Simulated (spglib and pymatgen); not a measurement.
Space group Cmcm (No. 63); a = 3.9533 Å, b = 10.1329 Å, c = 5.6237 Å, α = 90.00°, β = 90.00°, γ = 90.00°

```json
[
 {"atom": "Tm", "site": "4c", "symmetry": "m2m", "x": "0.0000", "y": "0.6954", "z": "0.2500"},
 {"atom": "Al", "site": "4a", "symmetry": "2/m..", "x": "0.0000", "y": "0.0000", "z": "0.0000"},
 {"atom": "Si", "site": "4c", "symmetry": "m2m", "x": "0.0000", "y": "0.3998", "z": "0.2500"}
]
```

Question: What layers does a cut along (010) meet, and what is the surface unit cell?

Answer: Surface mesh 3.953 Å × 5.624 Å, angle 90.0°, area 22.23 Å². The stacking repeats (up to a lateral shift) every 5.066 Å. Layers (atoms within 0.1 Å grouped), per mesh:

```
layer  height (Å)  atoms  gap to next (Å)
-----  ----------  -----  ---------------
1            0.00     Tm             0.96
2            0.96     Si             1.02
3            1.98    Al2             1.02
4            3.00     Si             0.96
5            3.96     Tm             1.11
```

Coordinates from mp-571506 of the Materials Project (computed, not measured). By spglib and pymatgen, symprec 0.01 Å.
